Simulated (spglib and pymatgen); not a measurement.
## Tm3Pt structure problem

Space group Pnma (No. 62); a = 6.9350 Å, b = 9.4292 Å, c = 6.3700 Å, α = β = γ = 90.00°

```
atom  site  symmetry       x       y       z
----  ----  --------  ------  ------  ------
Tm      8d         1  0.1775  0.0615  0.1824
Tm      4c       .m.  0.0270  0.2500  0.6302
Pt      4c       .m.  0.3878  0.2500  0.4525
```

Task: List the spots of the zero-order Laue zone for the beam along [1 -1 0].

Result: one of each Friedel pair, out to 0.59 1/Å (kinematic intensities, thin crystal, no double diffraction; above 0.5 % of the strongest):

| hkl | g (1/Å) | d (Å) | I (%) |
|---|---|---|---|
| 111 | 0.238 | 4.200 | 8.5 |
| 1 1 -1 | 0.238 | 4.200 | 8.5 |
| 002 | 0.314 | 3.185 | 8.0 |
| 220 | 0.358 | 2.793 | 100 |
| 112 | 0.361 | 2.767 | 71 |
| 1 1 -2 | 0.361 | 2.767 | 71 |
| 221 | 0.391 | 2.558 | 56 |
| 2 2 -1 | 0.391 | 2.558 | 56 |
| 222 | 0.476 | 2.100 | 4.0 |
| 2 2 -2 | 0.476 | 2.100 | 4.0 |
| 113 | 0.504 | 1.985 | 14 |
| 1 1 -3 | 0.504 | 1.985 | 14 |
| 331 | 0.559 | 1.787 | 15 |
| 3 3 -1 | 0.559 | 1.787 | 15 |
| 223 | 0.592 | 1.690 | 6.3 |
| 2 2 -3 | 0.592 | 1.690 | 6.3 |

Coordinates from mp-1189442 of the Materials Project (computed, not measured). By spglib and pymatgen, symprec 0.01 Å.
